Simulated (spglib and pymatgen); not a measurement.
SmPdPb structure problem

Space group P-62m (No. 189); a = 7.7535 Å, b = 7.7535 Å, c = 4.0640 Å, α = 90.00°, β = 90.00°, γ = 120.00°

| atom | site | symmetry | x | y | z |
|---|---|---|---|---|---|
| Sm | 3g | m2m | 0.4060 | 0.4060 | 0.5000 |
| Pd | 2c | -6.. | 0.3333 | 0.6667 | 0.0000 |
| Pd | 1b | -62m | 0.0000 | 0.0000 | 0.5000 |
| Pb | 3f | m2m | 0.0000 | 0.2603 | 0.0000 |

Question: Which reflections appear in the electron diffraction pattern down [1 -1 0]?

Answer: one of each Friedel pair, out to 0.90 1/Å (kinematic intensities, thin crystal, no double diffraction; above 0.5 % of the strongest):

| hkl | g (1/Å) | d (Å) | I (%) |
|---|---|---|---|
| 001 | 0.246 | 4.064 | 2.0 |
| 110 | 0.258 | 3.877 | 0.6 |
| 111 | 0.356 | 2.805 | 43 |
| 1 1 -1 | 0.356 | 2.805 | 43 |
| 002 | 0.492 | 2.032 | 100 |
| 220 | 0.516 | 1.938 | 2.4 |
| 221 | 0.572 | 1.750 | 3.1 |
| 2 2 -1 | 0.572 | 1.750 | 3.1 |
| 222 | 0.713 | 1.403 | 1.3 |
| 2 2 -2 | 0.713 | 1.403 | 1.3 |
| 003 | 0.738 | 1.355 | 0.9 |
| 330 | 0.774 | 1.292 | 7.1 |
| 113 | 0.782 | 1.279 | 11 |
| 1 1 -3 | 0.782 | 1.279 | 11 |
| 223 | 0.901 | 1.110 | 1.2 |
| 2 2 -3 | 0.901 | 1.110 | 1.2 |

The structure is the DFT-relaxed one (GGA, GGA+U or r2SCAN) of Materials Project entry mp-1079245. Worked out with spglib and pymatgen to 0.01 Å.
